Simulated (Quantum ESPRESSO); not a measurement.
## Band energies of YHSe

```xyz
3
Lattice="3.7946 0.0000 0.0000 -1.8973 3.2862 0.0000 0.0000 0.0000 3.8516" Properties=species:S:1:pos:R:3 pbc="T T T"
H      0.0000     2.1908     0.0000
Se     1.8973     1.0954     1.9258
Y      0.0000     0.0000     0.0000
```

PBE (Quantum ESPRESSO, PseudoDojo norm-conserving, 86 Ry, scalar-relativistic); path ΓMKΓALHA,LM,KH; energies in eV from the valence-band maximum.

| k (1/Å) | point | band 10 | band 11 | band 12 | band 13 | band 14 | band 15 | band 16 | band 17 |
|---|---|---|---|---|---|---|---|---|---|
| 0.00 | Γ | -13.29 | -3.59 | -1.61 | -1.56 | -1.56 | 1.50 | 4.02 | 4.02 |
| 0.32 |  | -13.05 | -3.99 | -1.95 | -1.83 | -1.50 | 2.54 | 3.29 | 4.00 |
| 0.64 |  | -12.55 | -4.94 | -2.21 | -2.02 | -1.44 | 2.22 | 3.66 | 4.51 |
| 0.96 | M | -12.28 | -5.38 | -2.37 | -2.16 | -1.43 | 2.86 | 3.51 | 4.58 |
| 1.29 |  | -12.21 | -4.99 | -3.32 | -2.35 | -0.88 | 2.50 | 2.62 | 3.98 |
| 1.51 | K | -12.16 | -4.56 | -4.02 | -2.35 | -0.71 | 2.21 | 2.95 | 3.25 |
| 1.62 |  | -12.18 | -4.71 | -3.80 | -2.34 | -0.75 | 2.28 | 2.69 | 3.62 |
| 1.95 |  | -12.50 | -4.82 | -2.57 | -2.21 | -1.20 | 2.22 | 3.05 | 4.24 |
| 2.28 |  | -13.04 | -4.02 | -1.96 | -1.85 | -1.53 | 2.78 | 3.00 | 3.92 |
| 2.61 | Γ | -13.29 | -3.59 | -1.61 | -1.56 | -1.56 | 1.50 | 4.02 | 4.02 |
| 2.92 |  | -13.03 | -4.68 | -1.43 | -1.43 | -0.88 | 2.11 | 2.72 | 2.72 |
| 3.22 |  | -12.52 | -6.04 | -1.20 | -1.20 | -0.16 | 1.99 | 1.99 | 3.85 |
| 3.43 | A | -12.36 | -6.37 | -1.13 | -1.13 | 0.00 | 1.89 | 1.89 | 3.86 |
| 3.53 |  | -12.36 | -6.32 | -1.24 | -1.19 | -0.26 | 1.95 | 2.18 | 3.75 |
| 3.85 |  | -12.33 | -5.54 | -2.36 | -1.85 | -1.73 | 2.77 | 3.46 | 3.96 |
| 4.17 |  | -12.29 | -4.36 | -3.45 | -2.92 | -2.24 | 3.71 | 4.34 | 5.01 |
| 4.38 | L | -12.27 | -3.98 | -3.68 | -3.16 | -2.35 | 3.83 | 5.08 | 5.23 |
| 4.49 |  | -12.27 | -3.95 | -3.72 | -3.17 | -2.36 | 3.92 | 5.11 | 5.24 |
| 4.83 |  | -12.25 | -4.02 | -3.66 | -3.11 | -2.46 | 4.39 | 4.54 | 5.44 |
| 4.94 | H | -12.25 | -4.06 | -3.64 | -3.09 | -2.48 | 4.25 | 4.60 | 5.46 |
| 5.12 |  | -12.25 | -3.93 | -3.77 | -3.11 | -2.43 | 4.45 | 4.55 | 5.43 |
| 5.40 |  | -12.29 | -4.67 | -3.23 | -2.66 | -2.16 | 3.76 | 3.89 | 4.79 |
| 5.67 |  | -12.34 | -5.73 | -2.11 | -1.63 | -1.58 | 2.55 | 3.52 | 3.68 |
| 5.95 |  | -12.36 | -6.33 | -1.21 | -1.17 | -0.20 | 1.93 | 2.12 | 3.77 |
| 6.04 | A | -12.36 | -6.37 | -1.13 | -1.13 | 0.00 | 1.89 | 1.89 | 3.86 |
| 6.04 | L | -12.27 | -3.98 | -3.68 | -3.16 | -2.35 | 3.83 | 5.08 | 5.23 |
| 6.14 |  | -12.27 | -4.16 | -3.58 | -3.06 | -2.32 | 3.65 | 5.05 | 5.25 |
| 6.45 |  | -12.27 | -4.94 | -3.06 | -2.34 | -1.94 | 2.99 | 4.35 | 4.48 |
| 6.75 |  | -12.28 | -5.35 | -2.44 | -2.16 | -1.47 | 2.99 | 3.59 | 4.06 |
| 6.86 | M | -12.28 | -5.38 | -2.37 | -2.16 | -1.43 | 2.86 | 3.51 | 4.58 |
| 6.86 | K | -12.16 | -4.56 | -4.02 | -2.35 | -0.71 | 2.21 | 2.95 | 3.25 |
| 6.96 |  | -12.16 | -4.55 | -3.97 | -2.42 | -0.87 | 2.41 | 3.07 | 3.29 |
| 7.26 |  | -12.20 | -4.39 | -3.32 | -3.10 | -2.08 | 3.84 | 4.21 | 4.30 |
| 7.67 | H | -12.25 | -4.06 | -3.64 | -3.09 | -2.48 | 4.25 | 4.60 | 5.46 |

The PBE gap is indirect, 1.50 eV, from A to Γ; the smallest direct gap is 1.89 eV.

Spin-orbit splittings are left out.

Geometry relaxed with PBEsol.

The structure is a Materials Project entry; no match was found in the copy of COD used, and its stability was not checked.
